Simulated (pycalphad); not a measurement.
Source of the numbers: pycalphad with the COST 507 light-alloy database (1999); pressure 1 atm. These are 1990s assessments: newer ones move some temperatures and phases. Amounts are mole fractions of atoms.

Compare equilibrium and Scheil-Gulliver solidification of Al-65.61Zn (wt.%).

Both start at the liquidus, 802 K. In full equilibrium the last liquid goes at 711 K (range 91 K), and at 700 K the alloy holds FCC_A1. With no diffusion in the solid (Scheil-Gulliver, steps of 2 K) the liquid lasts to an invariant point at 654 K (range 148 K), where the last 0.24 of it freezes; the solid then holds FCC_A1 0.83, HCP_ZN 0.17.

```json
[
 {"last step ahead of the change, T (K)": "802", "liquid left there": "1.00", "liquid composition there (wt.%)": "65.6 Zn", "solids forming below it": "FCC_A1"},
 {"last step ahead of the change, T (K)": "654", "liquid left there": "0.24", "liquid composition there (wt.%)": "94.8 Zn", "solids forming below it": "FCC_A1 + HCP_ZN"}
]
```
Solids once formed stay as they are in this model, so peritectic reactions do not proceed; the changes are located to one step.

FCC_A1 is fcc; HCP_ZN is hcp (Zn).
